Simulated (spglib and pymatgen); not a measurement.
## DyMgAg in P-62m

```cif
data_Ag3Dy3Mg3
_chemical_formula_sum 'Dy3 Mg3 Ag3'
_space_group_name_H-M_alt 'P-62m'
_space_group_IT_number 189
_space_group_name_Hall 'P -6 -2'
_cell_length_a 7.54435
_cell_length_b 7.54435
_cell_length_c 4.22834
_cell_angle_alpha 90.000
_cell_angle_beta 90.000
_cell_angle_gamma 120.000
loop_
_atom_site_label
_atom_site_type_symbol
_atom_site_symmetry_multiplicity
_atom_site_Wyckoff_symbol
_atom_site_fract_x
_atom_site_fract_y
_atom_site_fract_z
_atom_site_occupancy
Dy1 Dy 3 g 0.41418 0.41418 0.50000 1
Mg1 Mg 3 f 0.00000 0.24374 0.00000 1
Ag1 Ag 2 c 0.33333 0.66667 0.00000 1
Ag2 Ag 1 b 0.00000 0.00000 0.50000 1
```

Q: What layers does a cut along (110) meet, and what is the surface unit cell?

A: Surface mesh 4.228 Å × 13.067 Å, angle 90.0°, area 55.25 Å². The stacking repeats (up to a lateral shift) every 3.772 Å. Layers (atoms within 0.1 Å grouped), per mesh:

| layer | height (Å) | atoms | gap to next (Å) |
|---|---|---|---|
| 1 | 0.00 | Mg | 0.28 |
| 2 | 0.28 | Dy2 | 0.91 |
| 3 | 1.19 | Dy | 0.65 |
| 4 | 1.84 | Ag3 | 0.92 |
| 5 | 2.76 | Mg2 | 1.01 |

Coordinates from mp-1078820 of the Materials Project (computed, not measured). Analysis: spglib and pymatgen, 0.01 Å.
